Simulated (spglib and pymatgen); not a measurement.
**BW structure problem**

An unreduced description of a crystal follows.

```
CELL_PARAMETERS angstrom
     -1.56556    -1.56556     8.46066
      1.56556    -1.56556    -8.46066
      1.56556     1.56556     8.46066
ATOMIC_POSITIONS crystal
  B  0.29928 0.67384 0.24408
  B  0.54928 0.17384 0.99408
  B  0.23666 0.17384 0.68146
  B  0.98666 0.67384 0.93146
  W  0.69609 0.17384 0.14089
  W  0.83985 0.67384 0.78465
  W  0.08985 0.17384 0.53465
  W  0.44609 0.67384 0.39089
```

Task: Find the space group, the conventional cell and the occupied Wyckoff positions.

Result: Tetragonal, point group 4/mmm, Pearson symbol tI16; the primitive cell holds 8 atoms. Sites, in one of the equivalent choices of origin:

Space group I4₁/amd, origin choice 1 (No. 141); a = 3.131 Å, b = 3.131 Å, c = 16.921 Å, α = 90.00°, β = 90.00°, γ = 90.00°

| atom | site | symmetry | x | y | z |
|---|---|---|---|---|---|
| B | 8e | 2mm. | 0.0000 | 0.0000 | 0.3437 |
| W | 8e | 2mm. | 0.0000 | 0.0000 | 0.1969 |

Coordinates from mp-7832 of the Materials Project (computed, not measured). Analysis: spglib and pymatgen, 0.01 Å.
